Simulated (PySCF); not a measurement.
Gas-phase reaction: 2 AgH → Ag2 + 2 H

Computed with PySCF and rigid-rotor harmonic-oscillator thermochemistry at 1 bar. † marks an energy on the PBE0/def2-TZVP geometry and frequencies. MP2 and CCSD(T) freeze the core. Open shells (unrestricted): H (multiplicity 2); the rest are closed-shell singlets. B3LYP is the form with VWN-RPA correlation. Ag: scalar-relativistic def2 core potential, no spin-orbit coupling. MP2 isn't extrapolated to the basis-set limit; its ΔH°(298 K) is 227.1 kJ in def2-SVP and 255.2 kJ in def2-TZVPP. CCSD(T) isn't extrapolated to the basis-set limit; its ΔH°(298 K) is 262.7 kJ in def2-SVP and 296.0 kJ in def2-TZVPP. The harmonic model lacks anharmonicity and excited electronic states, which grow with temperature; levels with a mode under 35 cm⁻¹ are left out. Warning, large T1 diagnostic: AgH (CCSD(T)/def2-SVP†).

ΔH° and ΔS° at 298 K: B3LYP/def2-TZVP† 293 kJ, 78 J/K; BLYP/def2-TZVP† 297 kJ, 78 J/K; CCSD(T)/def2-SVP† 263 kJ, 78 J/K; HF/def2-TZVP† 166 kJ, 78 J/K; MP2/def2-SVP† 227 kJ, 78 J/K; ωB97X-V/def2-TZVP† 297 kJ, 78 J/K.

Q: With the heat capacities included, give log10 K (1 bar) at 600, 800, 1200, 1400, 1600 K from B3LYP/def2-TZVP†, BLYP/def2-TZVP†, CCSD(T)/def2-SVP†, HF/def2-TZVP†, MP2/def2-SVP†, ωB97X-V/def2-TZVP†.

A: 
```
T (K)  B3LYP/def2-TZVP†  BLYP/def2-TZVP†  CCSD(T)/def2-SVP†  HF/def2-TZVP†  MP2/def2-SVP†  ωB97X-V/def2-TZVP†
-----  ----------------  ---------------  -----------------  -------------  -------------  ------------------
600               -21.2            -21.6              -18.6          -10.2          -15.5               -21.6
800               -14.7            -15.0              -12.7           -6.4          -10.4               -15.0
1200               -8.1             -8.3               -6.8           -2.6           -5.2                -8.3
1400               -6.2             -6.3               -5.0           -1.5           -3.7                -6.3
1600               -4.7             -4.9               -3.8           -0.6           -2.6                -4.9
```
